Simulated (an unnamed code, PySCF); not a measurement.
Two conformers of C3H8S (SMILES CCCS), B3LYP-D3(BJ)/def2-TZVP minima.
Conformer 1 (charge 0, multiplicity 1):
| atom | x (Å) | y (Å) | z (Å) |
|---|---|---|---|
| C | 1.5777 | -0.0081 | 0.1923 |
| C | 0.1640 | -0.5327 | -0.0515 |
| C | -0.8414 | 0.5959 | -0.2396 |
| S | -2.5441 | 0.0412 | -0.6051 |
| H | 1.9259 | 0.5926 | -0.6511 |
| H | 2.2829 | -0.8294 | 0.3294 |
| H | 1.6193 | 0.6192 | 1.0859 |
| H | -0.1503 | -1.1549 | 0.7914 |
| H | 0.1453 | -1.1768 | -0.9334 |
| H | -0.5693 | 1.2108 | -1.1000 |
| H | -0.8599 | 1.2537 | 0.6305 |
| H | -2.7500 | -0.6116 | 0.5512 |
Conformer 2 (charge 0, multiplicity 1, Z-matrix in Å and degrees):
```
C
H 1 1.0927
H 1 1.0955 2 106.77
C 1 1.5245 2 109.88 3 118.50
H 4 1.0909 1 111.00 2 -61.13
H 4 1.0911 5 107.54 1 -121.89
H 4 1.0933 5 107.75 6 -116.25
C 1 1.5253 2 109.02 3 -115.89
H 8 1.0907 1 110.33 2 60.43
H 8 1.0909 9 107.17 1 -121.11
S 8 1.8309 9 103.77 10 -114.80
H 11 1.3422 8 97.54 9 167.68
```

No zero-point or thermal terms.

Rows in 6-31G*, LANL2DZ carry no dispersion term and start afresh at each structure (6-31G* with six Cartesian d functions). LANL2DZ brings its own core potentials from Na on.

Programs: unnamed code (Gaussian basis) for Hartree–Fock, density functionals and correlated methods; PySCF for 6-31G* rows, LANL2DZ rows. Values without a source in brackets are computed.

Estimate the electronic energy of conformer 2 less that of conformer 1 that BP86/6-31G* returns for this input.

0.5 kcal/mol

The unnamed code is an electronic-structure program.
